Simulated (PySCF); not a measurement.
Gas-phase reaction: SnF4 + H2 + SnH2 ⇌ 2 SnH2F2

Energies from PySCF, thermal terms from the rigid-rotor harmonic-oscillator model, ideal gas at 1 bar. † marks an energy on the PBE0/def2-TZVP geometry and frequencies; other levels use their own. MP2 and CCSD(T) freeze the core. All species are closed-shell singlets. Sn: scalar-relativistic def2 core potential, no spin-orbit coupling. SnH2, SnH2F2: computed as isolated molecules; such fragments, hydroxides, amides, oligomers or adducts are transient or little studied in the gas. MP2 isn't extrapolated to the basis-set limit; its ΔH°(298 K) is -131.8 kJ in def2-SVP and -126.9 kJ in def2-TZVPP. CCSD(T) isn't extrapolated to the basis-set limit; its ΔH°(298 K) is -125.8 kJ in def2-SVP and -128.7 kJ in def2-TZVPP. The harmonic model lacks anharmonicity and excited electronic states, which grow with temperature; levels with a mode under 35 cm⁻¹ are left out.

ΔH° and ΔS° at 298 K: BLYP/def2-TZVP† -102 kJ, -100 J/K; CCSD(T)/def2-SVP† -126 kJ, -100 J/K; MP2/def2-TZVPP† -127 kJ, -100 J/K; PBE/def2-SVP -125 kJ, -103 J/K; PBE0/def2-TZVP -135 kJ, -100 J/K; LDA/def2-TZVP† -165 kJ, -100 J/K.

Problem. With the heat capacities included, give log10 K (1 bar) at 600, 800, 1200, 2000, 2500 K from BLYP/def2-TZVP†, CCSD(T)/def2-SVP†, MP2/def2-TZVPP†, PBE/def2-SVP, PBE0/def2-TZVP, LDA/def2-TZVP†.

Solution. 
```csv
T (K),BLYP/def2-TZVP†,CCSD(T)/def2-SVP†,MP2/def2-TZVPP†,PBE/def2-SVP,PBE0/def2-TZVP,LDA/def2-TZVP†
600,3.6,5.6,5.7,5.4,6.4,9.0
800,1.3,2.8,2.9,2.6,3.4,5.4
1200,-0.9,0.1,0.1,-0.1,0.5,1.8
2000,-2.6,-2.0,-2.0,-2.2,-1.8,-1.0
2500,-3.1,-2.6,-2.6,-2.7,-2.4,-1.8
```
